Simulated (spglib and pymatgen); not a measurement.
**Hf9FeRe4 in P6₃/mmc**

Space group P6₃/mmc (No. 194); a = b = 8.5334 Å, c = 8.4161 Å, α = β = 90.00°, γ = 120.00°

```tsv
atom	site	symmetry	x	y	z
Hf	12k	.m.	0.2003	0.4006	0.0595
Hf	6h	mm2	0.5401	0.0802	0.2500
Fe	2c	-6m2	0.3333	0.6667	0.2500
Re	6h	mm2	0.2219	0.1109	0.2500
Re	2a	-3m.	0.0000	0.0000	0.0000
```

### Question
Decompose the zone-centre vibrations into irreducible representations and say which are IR or Raman active.

### Answer
Point group 6/mmm, 28 atoms in the primitive cell, 84 modes. Γ = 4A1g + 3A2g + 5B1g + B2g + 5E1g + 8E2g + A1u + 6A2u + 3B1u + 5B2u + 9E1u + 6E2u. Acoustic: A2u + E1u. IR active: 5A2u + 8E1u. Raman active: 4A1g + 5E1g + 8E2g. Silent: 3A2g + 5B1g + B2g + A1u + 3B1u + 5B2u + 6E2u. (Labels as in phonopy's character tables, standard setting.)

Structure: Materials Project mp-1194204, relaxed with DFT. By spglib and pymatgen, symprec 0.01 Å.
